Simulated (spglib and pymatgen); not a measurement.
Film: Ce2Al6CuAu, P4mm (No. 99), a = b = 4.2913 Å, c = 10.6771 Å, α = β = γ = 90.00°.

Substrate: MgO, Fm-3m (No. 225), a = b = c = 4.1940 Å, α = β = γ = 90.00°; face (111).

### Question
How well do low-index faces of Ce2Al6CuAu match MgO (111)? Give a small common cell within about 3 % in length and 1 % in angle.

### Answer
One answer among several that fit: lattice matching after Zur and McGill, cells up to 250 Å², about 3 % in length and 1 % in angle, strain as put on the film; geometry alone, chemistry at the interface ignored.

```csv
film face,film meshes,substrate meshes,area (Å²),side 1 (Å),side 2 (Å),angle (°),strain 1 (%),strain 2 (%)
(001),5,12,91.4,5.93,15.69,79.1,-2.3,+1.4
(100),none,–,–,–,–,–,–,–
(110),3,26,198.0,10.69,18.52,90.0,+0.1,+1.7
(101),none,–,–,–,–,–,–,–
```

MgO: Coordinates from mp-1265 of the Materials Project (computed, not measured).

Coordinates from mp-1226991 of the Materials Project (computed, not measured). (spglib and pymatgen; tolerance 0.01 Å.)
